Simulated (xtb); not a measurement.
AlF, SMILES [F][Al] (connectivity only; charge and spin as stated), neutral, multiplicity 1. All values are semi-empirical tight-binding results from xtb (GFN2-xTB unless named), good for trends rather than for accurate numbers. The structure is a stationary point at GFN2-xTB.

For metal compounds this method's bond lengths and energies can be far off.

Question: Estimate the properties. (The exact figures need the calculation; the answer reports its results.)

Answer: 
```json
{
  "point_group_as_xtb_finds_it": "C∞v",
  "orbital_gap": "2.83 eV"
}
```
